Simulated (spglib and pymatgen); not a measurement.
```yaml
crystal:
  lattice:
    - [5.50502, 0.00000, 0.00000]
    - [0.00000, 5.93748, 0.00000]
    - [-5.32957, 0.00000, 7.97738]
  atoms:
    - { symbol: Na, position: [0.00000, 0.50000, 0.50000] }
    - { symbol: Na, position: [0.00000, 0.00000, 0.00000] }
    - { symbol: Sm, position: [0.77835, 0.07475, 0.25511] }
    - { symbol: Sm, position: [0.22165, 0.92525, 0.74489] }
    - { symbol: Sm, position: [0.22165, 0.57475, 0.24489] }
    - { symbol: Sm, position: [0.77835, 0.42525, 0.75511] }
    - { symbol: Ir, position: [0.50000, 0.50000, 0.00000] }
    - { symbol: Ir, position: [0.50000, 0.00000, 0.50000] }
    - { symbol: O, position: [0.73414, 0.71731, 0.57382] }
    - { symbol: O, position: [0.26586, 0.28269, 0.42618] }
    - { symbol: O, position: [0.26586, 0.21731, 0.92618] }
    - { symbol: O, position: [0.73414, 0.78269, 0.07382] }
    - { symbol: O, position: [0.60178, 0.05700, 0.73205] }
    - { symbol: O, position: [0.39822, 0.94300, 0.26795] }
    - { symbol: O, position: [0.39822, 0.55700, 0.76795] }
    - { symbol: O, position: [0.60178, 0.44300, 0.23205] }
    - { symbol: O, position: [0.85374, 0.32657, 0.05511] }
    - { symbol: O, position: [0.14626, 0.67343, 0.94489] }
    - { symbol: O, position: [0.14626, 0.82657, 0.44489] }
    - { symbol: O, position: [0.85374, 0.17343, 0.55511] }
```

**Question.** Give the reciprocal lattice vectors (with 2π) and the volume of the Brillouin zone.

**Answer.** rows in 1/Å:
```
1.1414  0.0000  0.7625
0.0000  1.0582  0.0000
0.0000  0.0000  0.7876
```

Zone volume 0.9513 Å⁻³.

**Question.** How many irreducible k-points remain of a Γ-centred 6×4×4 mesh, with time reversal?

**Answer.** 42 of 96.

Structure: Materials Project mp-12323, relaxed with DFT. Worked out with spglib and pymatgen to 0.01 Å.
